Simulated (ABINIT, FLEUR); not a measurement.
An ABINIT input for a self-consistent single point of YSI (P1, 3 atoms in the cell) (DFT, PBEsol, plane waves, norm-conserving pseudopotentials (PseudoDojo nc-sr-04 PBEsol standard)):

```
# YSI, PseudoDojo nc-sr-04 PBEsol standard
pp_dirpath "./"
pseudos "Y.upf, S.upf, I.upf"
acell 3*1.0
rprim
         8.5864052842    0.0000000000    0.0000000000
        -4.2932026421    7.4360458442    0.0000000000
         0.0000000000    0.0000000000    9.7180677740
natom 3
ntypat 3
znucl 39 16 53
typat 1 2 3
xcart
         0.0034964002    0.0315782626    0.0562855381
         0.0098303599    2.6304476363    5.1413663511
         2.2585382399    1.2729601010    2.5162181108
      Angstrom
ecut 980 eV
ixc -116133
occopt 3
tsmear 0.00073499
nband 17
kptopt 1
ngkpt 4 4 4
nshiftk 1
shiftk 0 0 0
nstep 50
tolvrs 1.0e-10
prtwf 0
prtden 0
enunit 2
```

**Question.** Give the FLEUR input for the same structure, mesh, smearing and functional.

**Answer.** This is the input that was run; spellings and numerical settings could be chosen otherwise.

Input of the input generator:

```
YSI
&input film=f /
8.5864057120 -0.0000000993 0.0000000000
-4.2932027700 7.4360455234 0.0000000000
0.0000000000 0.0000000000 9.7180677740
1.0
1.0 1.0 1.0

3
39 0.0047820000 0.0080250000 0.0109450000
16 0.3364020000 0.6684770000 -0.0002360000
53 0.6588160000 0.3234980000 0.4892910000

&comp jspins=1 /
&exco xctyp='PBEs' /
&kpt div1=4 div2=4 div3=4 gamma=t /
&end /
```

```xml
<?xml version="1.0" encoding="UTF-8" standalone="no"?>
<fleurInput fleurInputVersion="0.39">
   <comment>
      YSI                                                                                                 
   </comment>
   <calculationSetup>
      <cutoffs Kmax="4.4" Gmax="17.6" GmaxXC="17.6" numbands="0"/>
      <scfLoop itmax="100" minDistance="0.00001" maxIterBroyd="40" imix="Anderson" alpha="0.05" precondParam="0.0" spinf="2.0"/>
      <coreElectrons ctail="T" frcor="F" kcrel="0" coretail_lmax="0"/>
      <xcFunctional name="PBEs" relativisticCorrections="F"/>
      <magnetism jspins="1"/>
      <soc l_soc="F" theta="0.0" phi="0.0" spav="F"/>
      <expertModes spex="0" secvar="F"/>
      <geometryOptimization l_f="T" forcealpha="1.0" forcemix="BFGS" epsdisp="0.00001" epsforce="0.00001"/>
      <ldaU l_linMix="F" mixParam="0.05" spinf="1.0"/>
   </calculationSetup>
   <cell>
      <bzIntegration valenceElectrons="34.0" mode="hist" fermiSmearingEnergy="0.00073499">
         <kPointListSelection listName="default-1"/>
         <!-- k-points included here -->
         <xi:include xmlns:xi="http://www.w3.org/2001/XInclude" href="kpts.xml"> </xi:include>
      </bzIntegration>
      <!-- symmetry operations included here -->
      <xi:include xmlns:xi="http://www.w3.org/2001/XInclude" href="sym.xml"> </xi:include>
      <bulkLattice scale="1.0">
         <bravaisMatrix>
            <row-1>    8.5864057119999995    -0.0000000993000000     0.0000000000000000</row-1>
            <row-2>   -4.2932027699999997     7.4360455233999998     0.0000000000000000</row-2>
            <row-3>    0.0000000000000000     0.0000000000000000     9.7180677739999997</row-3>
         </bravaisMatrix>
      </bulkLattice>
   </cell>
   <atomSpecies>
      <species name="Yttrium (Y)" element="Y" atomicNumber="39">
         <mtSphere radius="2.68" gridPoints="925" logIncrement="0.014"/>
         <atomicCutoffs lmax="10" lnonsphr="8"/>
         <electronConfig flipSpins="F">
            <coreConfig>(1s1/2) (2s1/2) (2p1/2) (2p3/2) (3s1/2) (3p1/2) (3p3/2) (3d3/2) (3d5/2)</coreConfig>
            <valenceConfig>(4s1/2) (4p1/2) (4p3/2) (5s1/2) (4d3/2) (4d5/2)</valenceConfig>
            <stateOccupation state="(4d3/2)" spinUp="0.2" spinDown="0.2"/>
            <stateOccupation state="(4d5/2)" spinUp="0.3" spinDown="0.3"/>
         </electronConfig>
         <energyParameters s="5" p="5" d="4" f="4"/>
         <lo type="SCLO" l="0" n="4" eDeriv="0"/>
         <lo type="SCLO" l="1" n="4" eDeriv="0"/>
      </species>
      <species name="Sulfur (S)" element="S" atomicNumber="16">
         <mtSphere radius="1.81" gridPoints="625" logIncrement="0.018"/>
         <atomicCutoffs lmax="8" lnonsphr="6"/>
         <electronConfig flipSpins="F">
            <coreConfig>(1s1/2) (2s1/2) (2p1/2) (2p3/2)</coreConfig>
            <valenceConfig>(3s1/2) (3p1/2) (3p3/2)</valenceConfig>
            <stateOccupation state="(3p1/2)" spinUp="0.6666666666667" spinDown="0.6666666666667"/>
            <stateOccupation state="(3p3/2)" spinUp="1.3333333333333" spinDown="1.3333333333333"/>
         </electronConfig>
         <energyParameters s="3" p="3" d="3" f="4"/>
      </species>
      <species name="Iodine (I)" element="I" atomicNumber="53">
         <mtSphere radius="2.68" gridPoints="925" logIncrement="0.014"/>
         <atomicCutoffs lmax="10" lnonsphr="8"/>
         <electronConfig flipSpins="F">
            <coreConfig>(1s1/2) (2s1/2) (2p1/2) (2p3/2) (3s1/2) (3p1/2) (3p3/2) (4s1/2) (3d3/2) (3d5/2) (4p1/2) (4p3/2)</coreConfig>
            <valenceConfig>(5s1/2) (4d3/2) (4d5/2) (5p1/2) (5p3/2)</valenceConfig>
            <stateOccupation state="(5p1/2)" spinUp="0.8333333333333" spinDown="0.8333333333333"/>
            <stateOccupation state="(5p3/2)" spinUp="1.6666666666667" spinDown="1.6666666666667"/>
         </electronConfig>
         <energyParameters s="5" p="5" d="5" f="4"/>
         <lo type="SCLO" l="2" n="4" eDeriv="0"/>
      </species>
   </atomSpecies>
   <atomGroups>
      <atomGroup species="Yttrium (Y)">
         <relPos label="                   1">.0047820000 .0080250000 .0109450000</relPos>
         <force calculate="T" relaxXYZ="TTT"/>
      </atomGroup>
      <atomGroup species="Sulfur (S)">
         <relPos label="                   2">.3364020000 -.3315230000 -.0002360000</relPos>
         <force calculate="T" relaxXYZ="TTT"/>
      </atomGroup>
      <atomGroup species="Iodine (I)">
         <relPos label="                   3">-.3411840000 .3234980000 .4892910000</relPos>
         <force calculate="T" relaxXYZ="TTT"/>
      </atomGroup>
   </atomGroups>
   <output dos="F" band="F" slice="F">
      <checks vchk="F" cdinf="F"/>
      <bandDOS minEnergy="-.5*Htr" maxEnergy="0.5*Htr" sigma="0.015" storeEVData="T"/>
      <vacuumDOS vacdos="F" integ="F" star="F" nstars="0" locx1="0.0" locy1="0.0" locx2="0.0" locy2="0.0" nstm="0" tworkf="0.0"/>
      <unfoldingBand unfoldBand="F" supercellX="1" supercellY="1" supercellZ="1"/>
      <plotting iplot="0" polar="F">
         <plot TwoD="T" vec1="  1.0  0.0  0.0" vec2="  0.0  1.0  0.0" vec3="  0.0  0.0  1.0" zero="  0.0  0.0  0.0" file="plot"/>
      </plotting>
      <chargeDensitySlicing numkpt="0" minEigenval="0.0" maxEigenval="0.0" nnne="0" pallst="F"/>
      <specialOutput eonly="F"/>
      <magneticCircularDichroism mcd="F" energyLo="-10.0" energyUp="0.0"/>
   </output>
  <!-- We include the file relax.xml here to enable relaxations (see documentation) -->
  <xi:include xmlns:xi="http://www.w3.org/2001/XInclude" href="relax.xml"> <xi:fallback/> </xi:include>
</fleurInput>
```

Basis settings and potentials, where a program has them, do not carry over. This input uses DFT, PBEsol, all-electron FLAPW (FLEUR), scalar-relativistic valence.

The starting cell comes from a database of computed structures (which also holds hypothetical and non-ambient phases and stackings), without a prior relaxation at this level. Its atoms were displaced at random from the sites of space group no. 187.
